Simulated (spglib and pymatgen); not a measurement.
TiZn₁₆: one structure

Input:

```yaml
crystal:
  lattice:
    - [3.81217, -5.62544, 0.00000]
    - [3.81217, 5.62544, 0.00000]
    - [0.00000, 0.00000, 11.49710]
  atoms:
    - { symbol: Ti, position: [0.04720, 0.95280, 0.75000] }
    - { symbol: Ti, position: [0.95280, 0.04720, 0.25000] }
    - { symbol: Zn, position: [0.35410, 0.98190, 0.93020] }
    - { symbol: Zn, position: [0.64590, 0.01810, 0.06980] }
    - { symbol: Zn, position: [0.64590, 0.01810, 0.43020] }
    - { symbol: Zn, position: [0.35410, 0.98190, 0.56980] }
    - { symbol: Zn, position: [0.98190, 0.35410, 0.06980] }
    - { symbol: Zn, position: [0.01810, 0.64590, 0.93020] }
    - { symbol: Zn, position: [0.01810, 0.64590, 0.56980] }
    - { symbol: Zn, position: [0.98190, 0.35410, 0.43020] }
    - { symbol: Zn, position: [0.65510, 0.75970, 0.86610] }
    - { symbol: Zn, position: [0.34490, 0.24030, 0.13390] }
    - { symbol: Zn, position: [0.34490, 0.24030, 0.36610] }
    - { symbol: Zn, position: [0.65510, 0.75970, 0.63390] }
    - { symbol: Zn, position: [0.75970, 0.65510, 0.13390] }
    - { symbol: Zn, position: [0.24030, 0.34490, 0.86610] }
    - { symbol: Zn, position: [0.24030, 0.34490, 0.63390] }
    - { symbol: Zn, position: [0.75970, 0.65510, 0.36610] }
    - { symbol: Zn, position: [0.47850, 0.19150, 0.75000] }
    - { symbol: Zn, position: [0.52150, 0.80850, 0.25000] }
    - { symbol: Zn, position: [0.19150, 0.47850, 0.25000] }
    - { symbol: Zn, position: [0.80850, 0.52150, 0.75000] }
    - { symbol: Zn, position: [0.17640, 0.82360, 0.36000] }
    - { symbol: Zn, position: [0.82360, 0.17640, 0.64000] }
    - { symbol: Zn, position: [0.82360, 0.17640, 0.86000] }
    - { symbol: Zn, position: [0.17640, 0.82360, 0.14000] }
    - { symbol: Zn, position: [0.61960, 0.38040, 0.96910] }
    - { symbol: Zn, position: [0.38040, 0.61960, 0.03090] }
    - { symbol: Zn, position: [0.38040, 0.61960, 0.46910] }
    - { symbol: Zn, position: [0.61960, 0.38040, 0.53090] }
    - { symbol: Zn, position: [0.29100, 0.70900, 0.75000] }
    - { symbol: Zn, position: [0.70900, 0.29100, 0.25000] }
    - { symbol: Zn, position: [0.00000, 0.00000, 0.00000] }
    - { symbol: Zn, position: [0.00000, 0.00000, 0.50000] }
```

**Question.** Find the space group, the conventional cell and the occupied Wyckoff positions.

**Answer.** Orthorhombic, point group mmm, Pearson symbol oS68; the primitive cell holds 34 atoms. Sites, in one of the equivalent choices of origin:

Space group Cmcm (No. 63); a = 7.624 Å, b = 11.251 Å, c = 11.497 Å, α = β = γ = 90.00°

| atom | site | symmetry | x | y | z |
|---|---|---|---|---|---|
| Ti | 4c | m2m | 0.0000 | 0.0472 | 0.2500 |
| Zn | 16h | 1 | 0.1680 | 0.1861 | 0.0698 |
| Zn | 16h | 1 | 0.2074 | 0.4477 | 0.1339 |
| Zn | 8g | ..m | 0.3350 | 0.1435 | 0.2500 |
| Zn | 8f | m.. | 0.0000 | 0.1764 | 0.6400 |
| Zn | 8f | m.. | 0.0000 | 0.6196 | 0.0309 |
| Zn | 4c | m2m | 0.0000 | 0.2910 | 0.2500 |
| Zn | 4a | 2/m.. | 0.0000 | 0.0000 | 0.0000 |

Structure: Materials Project mp-2327, relaxed with DFT. (spglib and pymatgen; tolerance 0.01 Å.)
